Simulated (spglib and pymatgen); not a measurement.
**Mg3P2H16O16: a form to analyse**

Space group C2/m (No. 12); a = 10.1661 Å, b = 13.4341 Å, c = 4.6942 Å, α = γ = 90.00°, β = 105.39°

| atom | site | symmetry | x | y | z |
|---|---|---|---|---|---|
| Mg | 2a | 2/m | 0.0000 | 0.0000 | 0.0000 |
| Mg | 4g | 2 | 0.0000 | 0.3895 | 0.0000 |
| H | 8j | 1 | 0.0398 | 0.2191 | 0.2878 |
| H | 8j | 1 | 0.1267 | 0.3061 | 0.4890 |
| H | 8j | 1 | 0.3105 | 0.3760 | 0.0392 |
| H | 8j | 1 | 0.1250 | 0.0809 | 0.6404 |
| P | 4i | m | 0.3135 | 0.0000 | 0.3861 |
| O | 8j | 1 | 0.4004 | 0.3870 | 0.1888 |
| O | 8j | 1 | 0.0973 | 0.2780 | 0.2856 |
| O | 8j | 1 | 0.3420 | 0.0966 | 0.2282 |
| O | 4i | m | 0.1024 | 0.5000 | 0.2859 |
| O | 4i | m | 0.1579 | 0.0000 | 0.3810 |

### Question
Which reflections appear in the electron diffraction pattern down [112]?

### Answer
one of each Friedel pair, out to 0.56 1/Å (kinematic intensities, thin crystal, no double diffraction; above 0.5 % of the strongest):

```tsv
hkl	g (1/Å)	d (Å)	I (%)
1 -1 0	0.126	7.918	17
1 1 -1	0.230	4.352	24
2 -2 0	0.253	3.959	20
2 0 -1	0.258	3.877	32
0 2 -1	0.266	3.753	2.0
3 -1 -1	0.335	2.986	100
1 -3 1	0.348	2.874	4.6
3 -3 0	0.379	2.639	19
4 -2 -1	0.436	2.296	5.1
2 -4 1	0.451	2.219	91
2 2 -2	0.460	2.176	18
3 1 -2	0.472	2.119	8.5
4 -4 0	0.505	1.980	0.7
4 0 -2	0.516	1.938	43
5 -3 -1	0.547	1.828	10
3 -5 1	0.563	1.776	8.8
```

Coordinates from mp-24638 of the Materials Project (computed, not measured). Analysis: spglib and pymatgen, 0.01 Å.
